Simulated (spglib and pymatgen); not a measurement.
Space group Pm-3m (No. 221); a = 5.673 Å, b = 5.673 Å, c = 5.673 Å, α = 90.00°, β = 90.00°, γ = 90.00°

| atom | site | symmetry | x | y | z |
|---|---|---|---|---|---|
| Fe | 8g | .3m | 0.2504 | 0.2504 | 0.2504 |
| Fe | 1a | m-3m | 0.0000 | 0.0000 | 0.0000 |
| Co | 3c | 4/mm.m | 0.0000 | 0.5000 | 0.5000 |
| Co | 3d | 4/mm.m | 0.0000 | 0.0000 | 0.5000 |
| Co | 1b | m-3m | 0.5000 | 0.5000 | 0.5000 |

In the conventional cell, repeated periodically, the Co atom at (0.0000, 0.5000, 0.5000) of the first cell is replaced by Sc; no atom relaxes.

### Question
Give the symmetry of the changed crystal and its independent sites.

### Answer
Tetragonal, point group 4/mmm (order 16, from 48), Pearson symbol tP16. (No energy is implied.) Sites in one of the equivalent settings:

Space group P4/mmm (No. 123); a = 5.6731 Å, b = 5.6731 Å, c = 5.6731 Å, α = 90.00°, β = 90.00°, γ = 90.00°

| atom | site | symmetry | x | y | z |
|---|---|---|---|---|---|
| Fe | 8r | ..m | 0.2504 | 0.2504 | 0.2504 |
| Fe | 1a | 4/mmm | 0.0000 | 0.0000 | 0.0000 |
| Sc | 1c | 4/mmm | 0.5000 | 0.5000 | 0.0000 |
| Co | 2e | mmm. | 0.0000 | 0.5000 | 0.5000 |
| Co | 1b | 4/mmm | 0.0000 | 0.0000 | 0.5000 |
| Co | 2f | mmm. | 0.0000 | 0.5000 | 0.0000 |
| Co | 1d | 4/mmm | 0.5000 | 0.5000 | 0.5000 |

Coordinates from mp-601842 of the Materials Project (computed, not measured). Worked out with spglib and pymatgen to 0.01 Å.
